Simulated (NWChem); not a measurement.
Molecule: C₂H₇FSi; SMILES CC[SiH2]F

```xyz
11

Si     0.5386    -0.7533     0.1650
F     -0.9066    -1.4711    -0.1623
C      0.4847     1.0272    -0.4332
C     -0.6248     1.8708     0.2110
H      0.7418    -0.8181     1.6544
H      1.6117    -1.5345    -0.5418
H      1.4886     1.4675    -0.2363
H      0.3781     1.0095    -1.5402
H     -1.6251     1.4360     0.0106
H     -0.5063     1.9264     1.3130
H     -0.6289     2.9107    -0.1748
```
Atoms are numbered in this order, from 1.

Results from NWChem. Medium grid unless said otherwise, to which SCAN and Minnesota functionals are sensitive. The geometry was optimised at PBE-D3(BJ)/def2-SVP.

Question: Predict the results for r2SCAN/def2-SVP. Quantities: highest occupied level (eV); orbital gap (eV); dipole (D).

Answer: 
```json
{
  "highest occupied level (eV)": "-7.54",
  "orbital gap (eV)": "7.90",
  "dipole (D)": "1.81"
}
```
